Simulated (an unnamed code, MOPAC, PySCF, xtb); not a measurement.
Isomers of C3H4N2: 1 is c1cnc[nH]1, 2 is c1cn[nH]c1; one conformer of each (the lowest of an xTB search), B3LYP-D3(BJ)/def2-TZVP minima.
Isomer 1 (charge 0, multiplicity 1):
```xyz
9

C      1.22867    -0.13600    -0.01118
C      0.37381     0.93050     0.03931
N     -0.88826     0.38145     0.02053
C     -0.74152    -0.97212    -0.03958
N      0.52299    -1.31528    -0.06002
H      2.30566    -0.12315    -0.01518
H      0.53760     1.99236     0.08529
H     -1.75613     0.88782     0.04646
H     -1.58281    -1.64559    -0.06562
```
Isomer 2 (charge 0, multiplicity 1):
```json
[
 {"atom": "C", "x (Å)": "-0.8179", "y (Å)": "0.5954", "z (Å)": "-0.0790"},
 {"atom": "C", "x (Å)": "-0.9202", "y (Å)": "-0.8103", "z (Å)": "-0.0286"},
 {"atom": "N", "x (Å)": "0.2712", "y (Å)": "-1.3865", "z (Å)": "0.0746"},
 {"atom": "N", "x (Å)": "1.1382", "y (Å)": "-0.3595", "z (Å)": "0.0908"},
 {"atom": "C", "x (Å)": "0.5332", "y (Å)": "0.8483", "z (Å)": "0.0011"},
 {"atom": "H", "x (Å)": "-1.6108", "y (Å)": "1.3177", "z (Å)": "-0.1615"},
 {"atom": "H", "x (Å)": "-1.8077", "y (Å)": "-1.4213", "z (Å)": "-0.0630"},
 {"atom": "H", "x (Å)": "2.1215", "y (Å)": "-0.5519", "z (Å)": "0.1644"},
 {"atom": "H", "x (Å)": "1.0925", "y (Å)": "1.7682", "z (Å)": "0.0011"}
]
```

No zero-point or thermal terms.

The state that PM3 reach isn't checked.

Codes used: the unnamed code with Gaussian orbitals; MOPAC for PM3 (differences of heats of formation); PySCF for the dispersion terms; xtb for the GFN methods. Each number belongs to the level named beside it.

Question: One of these levels gives 16.08 kcal/mol for the electronic energy of isomer 2 less that of isomer 1. Which one is it?
A. r2SCAN-D4/def2-TZVPP
B. GFN2-xTB
C. PM3
D. HF/cc-pVTZ

Answer: C, PM3. The others give 11.63 (GFN2-xTB), 13.42 (HF/cc-pVTZ), 9.90 (r2SCAN-D4/def2-TZVPP)
